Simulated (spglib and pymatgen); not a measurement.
# La$_{12}$(ReC$_{3}$)$_{5}$ structure problem

Space group P-62m (No. 189); a = b = 11.194 Å, c = 5.473 Å, α = β = 90.00°, γ = 120.00°

| atom | site | symmetry | x | y | z |
|---|---|---|---|---|---|
| La | 3g | m2m | 0.2047 | 0.2047 | 0.5000 |
| La | 6j | m.. | 0.2707 | 0.4574 | 0.0000 |
| La | 3g | m2m | 0.5811 | 0.5811 | 0.5000 |
| Re | 3f | m2m | 0.0000 | 0.1522 | 0.0000 |
| Re | 2d | -6.. | 0.3333 | 0.6667 | 0.5000 |
| C | 3f | m2m | 0.0000 | 0.3243 | 0.0000 |
| C | 3f | m2m | 0.2030 | 0.2030 | 0.0000 |
| C | 3f | m2m | 0.0000 | 0.4454 | 0.0000 |
| C | 6k | m.. | 0.2894 | 0.4793 | 0.5000 |

Primitive lattice vectors (Å):
```
11.1940   0.0000   0.0000
-5.5970   9.6943   0.0000
 0.0000   0.0000   5.4733
```

Problem. Give the reciprocal lattice vectors (with 2π) and the volume of the Brillouin zone.

Solution. rows in 1/Å:
```
0.5613  0.3241  0.0000
0.0000  0.6481  0.0000
0.0000  0.0000  1.1480
```

Zone volume 0.4176 Å⁻³.

Problem. How many irreducible k-points remain of a Γ-centred 4×4×4 mesh, with time reversal?

Solution. 12 of 64.

Problem. Which high-symmetry points and path would a band plot use?

Solution. One answer among several that fit: the path of Hinuma et al. (seekpath, lattice type hP2): Γ–M, M–K, K–Γ, Γ–A, A–L, L–H, H–A, L–M, H–K.

```
point      k1      k2      k3
-----  ------  ------  ------
Γ      0.0000  0.0000  0.0000
M      0.5000  0.0000  0.0000
K      0.3333  0.3333  0.0000
A      0.0000  0.0000  0.5000
L      0.5000  0.0000  0.5000
H      0.3333  0.3333  0.5000
```

The structure is the DFT-relaxed one (GGA, GGA+U or r2SCAN) of Materials Project entry mp-1212153. By spglib and pymatgen, symprec 0.01 Å.
